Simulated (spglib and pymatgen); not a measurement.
An unreduced description of a crystal follows.

```xyz
6
Lattice="3.6239 -3.1543 -1.0276 3.7454 1.4059 -2.8521 7.1594 9.1995 -2.9905" Properties=species:S:1:pos:R:3 pbc="T T T"
Er     9.3107     6.3626    -4.6284
In    11.1005     8.6625    -5.3760
Ni     4.7607     2.2065    -2.0890
Ni    12.0233     5.9390    -5.5066
Ni     6.5587     0.6414    -2.5988
Ni     6.6190     2.9040    -3.5040
```

Problem. Reduce this cell to its standard setting and name the space group.

Solution. Cubic, point group -43m, Pearson symbol cF24; the primitive cell holds 6 atoms. Sites, in one of the equivalent choices of origin:

Space group F-43m (No. 216); a = b = c = 6.948 Å, α = β = γ = 90.00°

```csv
atom,site,symmetry,x,y,z
Er,4c,-43m,0.2500,0.2500,0.2500
In,4a,-43m,0.0000,0.0000,0.0000
Ni,16e,.3m,0.6260,0.6260,0.6260
```

The structure is the DFT-relaxed one (GGA, GGA+U or r2SCAN) of Materials Project entry mp-1024983. Analysis: spglib and pymatgen, 0.01 Å.
